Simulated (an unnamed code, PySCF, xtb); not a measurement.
Complex: FH2Sb (SMILES [F][SbH2]) (first 4 atoms) with FH2Sb (SMILES [F][SbH2]); geometry from B3LYP-D3(BJ)/def2-TZVP, rigid monomers moved along the line of their centres of mass till F1···Sb6 is 4.00 Å.
(charge 0, multiplicity 1):
```xyz
8

F      1.004    -0.029     0.913
Sb    -0.707    -0.009    -0.048
H     -1.148    -1.595     0.441
H      0.040    -0.657    -1.468
F     -0.715     0.071     3.955
Sb     0.962    -0.293     4.907
H      1.082    -1.910     4.343
H      0.095    -0.845     6.300
```

Interaction energies are E(AB) − E(A) − E(B) at the monomers' geometry in the complex; basis-set methods are counterpoise corrected. Rows marked so take none.

Frozen-core correlation. Filled d and f shells under p-block atoms count as core. CBS: X⁻³ extrapolation of the correlation energy, Hartree–Fock from the larger set. Rows in LANL2DZ carry no dispersion term and start afresh at each structure. LANL2DZ brings its own core potentials from Na on.

Codes used: unnamed code; PySCF for LANL2DZ rows, the dispersion terms; xtb for the GFN methods.  In def2 rows elements past Kr take small-core potentials, without spin–orbit coupling.

```csv
level,interaction energy (kJ/mol)
GFN1-xTB,-14.5
B3LYP/LANL2DZ (no counterpoise),-15.2
PBE0-D4/def2-TZVPPD,-13.5
wB97M-V/def2-TZVPPD,-12.6
MP2/def2-SVPD,-12.3
SCS-MP2/def2-SVPD,[?]
CCSD/def2-SVPD,-12.4
CCSD(T)/def2-SVPD,-12.6
"MP2/CBS(def2-SVPD, def2-TZVPPD) + ΔCCSD(T)/def2-SVPD",-12.4
```

Fill in the missing entries.


- SCS-MP2/def2-SVPD, interaction energy (kJ/mol): -11.7
